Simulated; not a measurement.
A set of related cells and their density of states at the Fermi level.

Cell A: a slab of Mo (bcc, Im-3m) cut along (110), 5 atoms, rhombic cell of 2.74 Å (7.1 Å²), symmetry Cmmm, 8.7 Å thick under 16 Å of vacuum, in-plane vectors held at the crystal's; planes from bottom to top: Mo × 5; all atoms within 0.5 Å of the crystal's sites, so no reconstruction; spin state with PBE: run without spin, k-point mesh 18×18×1.
```
CELL_PARAMETERS angstrom
      2.73758     0.00000     0.00000
      0.91253     2.58102     0.00000
      0.00000     0.00000    24.94090
ATOMIC_POSITIONS crystal
  Mo 0.00000 0.00000 0.32467
  Mo 0.50000 0.50000 0.40992
  Mo 0.00000 0.00000 0.50000
  Mo 0.50000 0.50000 0.59008
  Mo 0.00000 0.00000 0.67533
```

Cell B: a slab of Mo (bcc, Im-3m) cut along (110), 9 atoms, rhombic cell of 2.74 Å (7.1 Å²), symmetry Cmmm, 17.7 Å thick under 16 Å of vacuum, in-plane vectors held at the crystal's; planes from bottom to top: Mo × 9; all atoms within 0.5 Å of the crystal's sites, so no reconstruction; spin state with PBE: run without spin, k-point mesh 18×18×1.
```xyz
9
Lattice="2.7376 0.0000 0.0000 0.9125 2.5810 0.0000 0.0000 0.0000 33.8818" Properties=species:S:1:pos:R:3 pbc="T T T"
Mo     2.7376     0.0000     8.0929
Mo     1.8251     1.2905    10.2234
Mo     2.7376     0.0000    12.4719
Mo     1.8251     1.2905    14.7071
Mo     2.7376     0.0000    16.9409
Mo     1.8251     1.2905    19.1747
Mo     2.7376     0.0000    21.4100
Mo     1.8251     1.2905    23.6584
Mo     2.7376     0.0000    25.7889
```

Cell C: a slab of Mo (bcc, Im-3m) cut along (110), 18 atoms, rhombic cell of 2.74 Å (7.1 Å²), symmetry Cmme, 37.8 Å thick under 16 Å of vacuum, in-plane vectors held at the crystal's; planes from bottom to top: Mo × 18; all atoms within 0.5 Å of the crystal's sites, so no reconstruction; spin state with PBE: run without spin, k-point mesh 18×18×1.
```
Mo
1.0
    2.73758     0.00000     0.00000
    0.91253     2.58102     0.00000
    0.00000     0.00000    53.99883
Mo
18
Cartesian
  2.73758   0.00000   8.09720
  1.82505   1.29051  10.22678
  2.73758   0.00000  12.47440
  1.82505   1.29051  14.71018
  3.65011   2.58102  16.94453
  1.82505   1.29051  19.17851
  2.73758   0.00000  21.41214
  1.82505   1.29051  23.64759
  2.73758   0.00000  25.88207
  1.82505   1.29051  28.11676
  3.65011   2.58102  30.35124
  1.82505   1.29051  32.58669
  2.73758   0.00000  34.82033
  1.82505   1.29051  37.05430
  3.65011   2.58102  39.28866
  1.82505   1.29051  41.52443
  2.73758   0.00000  43.77205
  1.82505   1.29051  45.90163
```

Cell D: a slab of Mo (bcc, Im-3m) cut along (110), 27 atoms, rhombic cell of 2.74 Å (7.1 Å²), symmetry Cmmm, 57.9 Å thick under 16 Å of vacuum, in-plane vectors held at the crystal's; planes from bottom to top: Mo × 27; all atoms within 0.5 Å of the crystal's sites, so no reconstruction; spin state with PBE: run without spin, k-point mesh 18×18×1.
```yaml
crystal:
  lattice:
    - [2.73758, 0.00000, 0.00000]
    - [0.91253, 2.58102, 0.00000]
    - [0.00000, 0.00000, 74.11586]
  atoms:
    - { symbol: Mo, position: [0.00000, 0.00000, 0.10914] }
    - { symbol: Mo, position: [0.50000, 0.50000, 0.13788] }
    - { symbol: Mo, position: [0.00000, 0.00000, 0.16820] }
    - { symbol: Mo, position: [0.50000, 0.50000, 0.19838] }
    - { symbol: Mo, position: [0.00000, 0.00000, 0.22854] }
    - { symbol: Mo, position: [0.50000, 0.50000, 0.25870] }
    - { symbol: Mo, position: [0.00000, 0.00000, 0.28885] }
    - { symbol: Mo, position: [0.50000, 0.50000, 0.31902] }
    - { symbol: Mo, position: [0.00000, 0.00000, 0.34919] }
    - { symbol: Mo, position: [0.50000, 0.50000, 0.37936] }
    - { symbol: Mo, position: [0.00000, 0.00000, 0.40951] }
    - { symbol: Mo, position: [0.50000, 0.50000, 0.43967] }
    - { symbol: Mo, position: [0.00000, 0.00000, 0.46984] }
    - { symbol: Mo, position: [0.50000, 0.50000, 0.50000] }
    - { symbol: Mo, position: [0.00000, 0.00000, 0.53016] }
    - { symbol: Mo, position: [0.50000, 0.50000, 0.56033] }
    - { symbol: Mo, position: [0.00000, 0.00000, 0.59049] }
    - { symbol: Mo, position: [0.50000, 0.50000, 0.62064] }
    - { symbol: Mo, position: [0.00000, 0.00000, 0.65081] }
    - { symbol: Mo, position: [0.50000, 0.50000, 0.68098] }
    - { symbol: Mo, position: [0.00000, 0.00000, 0.71115] }
    - { symbol: Mo, position: [0.50000, 0.50000, 0.74130] }
    - { symbol: Mo, position: [0.00000, 0.00000, 0.77146] }
    - { symbol: Mo, position: [0.50000, 0.50000, 0.80162] }
    - { symbol: Mo, position: [0.00000, 0.00000, 0.83180] }
    - { symbol: Mo, position: [0.50000, 0.50000, 0.86212] }
    - { symbol: Mo, position: [0.00000, 0.00000, 0.89086] }
```

All numbers come from an electronic-structure code, plane waves with PAW, the program's default PAW set, cutoff 420 eV, 500 eV for r2SCAN. The structures are at rest with PBE, within the held lattices; other levels are single points on them. Neutral cells; Fermi-Dirac smearing of at most 0.10 eV in the solids, energies taken to zero width. The lattices are those relaxed with PBE, so at other levels the solids can be strained, which adds to the spread. Larger cells are relaxed from a start prepared with the learned potential CHGNet till forces fall under 0.03 eV/Å, which some starts already meet. Cells are local rest points, mostly with their start's symmetry. No correction for cell size. The runs are scalar-relativistic, without spin-orbit coupling. A dispersion term ran beside these levels; it doesn't touch the electrons. Both spins, broadened by a Gaussian of 0.2 eV on the run's mesh.

### Question
What does r2SCAN give for the density of states at the Fermi level of each cell (states/eV per atom)?

### Answer
```
system  r2SCAN
------  ------
A         0.75
B         0.69
C         0.65
D         0.64
```

With r2SCAN the value is lowest for D and highest for A.

### Question
Does the picture change with the functional?

### Answer
| cell | PBE |
|---|---|
| A | 0.84 |
| B | 0.76 |
| C | 0.71 |
| D | 0.70 |

With PBE the value is lowest for D and highest for A.
